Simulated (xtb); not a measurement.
xtb input:

```bash
xtb mol.xyz --gfn 1 --sp --chrg 1 --uhf 0
```
mol.xyz:
```
7

C     -0.05708268     0.68111104     0.00948209
C     -0.04523983    -0.83840280    -0.01842445
O      0.96314195     1.39992048     0.08265507
H     -1.01167625     1.20910978    -0.03638771
O     -1.10523306    -1.38123355    -0.09061027
H      0.93367193    -1.34600616     0.02925089
H      1.82866830     0.93115153     0.12443260
```

**Question.** Predict the final energy.

**Answer.** -14.62886 Eh (GFN1-xTB).

It need not be the lowest isomer of its formula.
